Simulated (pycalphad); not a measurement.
All values are pycalphad results on the COST 507 light-alloy database (1999) (1 atm), not direct measurements. The database dates from 1999; later assessments differ in places, in temperatures and in the compounds included. Phase fractions are per mole of atoms.

Give the equilibrium state of Mg-18.22Cu-3.024Al (wt.%) at 630 K.


```
T = 630.00 K, P = 101325 Pa, N = 1 mol of atoms
G = -27358 J/mol, H = 5988 J/mol, S = 52.93 J/(mol K)  (SER reference)
chemical potentials (J/mol): Mg -24216, Cu -51861, Al -55499
phase             fraction      x(Mg)      x(Cu)      x(Al)
HCP_A3              0.8237     0.9996   9.04e-05   0.000302
LAVES_C15           0.1521     0.3345     0.4646     0.2009
CUMG2               0.0242     0.6667     0.3333       none
```

Give the equilibrium state of Mg-18.22Cu-3.024Al (wt.%) at 790 K.


```
T = 790.00 K, P = 101325 Pa, N = 1 mol of atoms
G = -36445 J/mol, H = 14300 J/mol, S = 64.23 J/(mol K)  (SER reference)
chemical potentials (J/mol): Mg -33193, Cu -64611, Al -58396
phase             fraction      x(Mg)      x(Cu)      x(Al)
HCP_A3              0.5530     0.9959   0.000354     0.0037
LIQUID              0.3815     0.8326     0.1318     0.0356
LAVES_C15           0.0655     0.3367     0.4323     0.2310
```

Database names, with the compositions (at.%) that they take in these runs: LAVES_C15: Cu 43-47 Mg 33 Al 19-23; CUMG2: Mg 67 Cu 33. HCP_A3 is hcp. An entry "none" or "no" means that the model of the phase leaves that element out.
